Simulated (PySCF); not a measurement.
Gas-phase reaction: 2 SiH3F + NH3 → 2 SiH3 + 2 HF + NH

Method: PySCF energies plus ideal-gas RRHO corrections (1 bar). 'Table' is the NASA 1993 thermochemical table (part measured, part estimated). After a fit of one offset per element over all species, the range-separated, M06-2X, PBE0/def2-QZVP and CCSD(T)/def2-TZVPP enthalpies, where run, lie to one side of the table for SiH3F (+16 kJ/mol), SiH3 (-20 kJ/mol): a fault of the table's entry, another state or a shared error of the levels is possible; this was not checked at source. † marks an energy on the PBE0/def2-TZVP geometry and frequencies; other levels use their own. CCSD(T) freezes the core. Open shells (unrestricted): SiH3 (multiplicity 2), NH (multiplicity 3); the rest are closed-shell singlets. For this reaction the table lies outside the span of B3LYP, CCSD(T), M06-2X, MP2, PBE0, r2SCAN, ωB97M-V, ωB97X-V in their largest bases here; which side is off was not settled. CCSD(T) isn't extrapolated to the basis-set limit. The table's entry may be an old estimate for SiH3F, SiH3, NH (not checked at source).

| level | ΔH°(298 K), kJ |
|---|---|
| table | 1029.7 |
| BLYP/def2-TZVP† | 934.7 |
| CCSD(T)/def2-SVP† | (withheld) |
| CCSD(T)/def2-TZVPP† | (withheld) |
| HF/def2-TZVP† | 745.5 |
| M06-2X/def2-TZVP† | (withheld) |
| PBE/def2-SVP | 941.0 |
| PBE0/def2-SVP† | 912.8 |
| ωB97M-V/def2-TZVP† | 982.1 |
| ωB97X-V/def2-TZVP† | (withheld) |

Fill in the missing entries.


- CCSD(T)/def2-SVP†, ΔH°(298 K), kJ: 880.4
- CCSD(T)/def2-TZVPP†, ΔH°(298 K), kJ: 934.5
- M06-2X/def2-TZVP†, ΔH°(298 K), kJ: 967.4
- ωB97X-V/def2-TZVP†, ΔH°(298 K), kJ: 982.7
